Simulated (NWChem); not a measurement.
System: C3H6OSi; SMILES C=C1C[SiH2]O1

```xyz
11

C      0.1131     2.2005     0.0000
C      0.0005     0.8733     0.0000
C     -1.2282    -0.0289     0.0000
Si     0.0734    -1.3898     0.0000
O      1.0730     0.0006     0.0000
H     -0.7805     2.8252     0.0000
H      1.0968     2.6732     0.0000
H     -1.8583     0.0731     0.8958
H     -1.8583     0.0731    -0.8958
H      0.2378    -2.2309     1.2183
H      0.2378    -2.2309    -1.2183
```
Atoms are numbered in this order, from 1.

Program: NWChem. All runs use the structure optimised with PBE0/def2-SVP.

Order these by “highest occupied level (eV)”, lowest first: BLYP/def2-TZVP; Hartree-Fock/def2-TZVP; B3LYP/def2-TZVP.

Hartree-Fock/def2-TZVP (-9.11), B3LYP/def2-TZVP (-6.35), BLYP/def2-TZVP (-5.26)
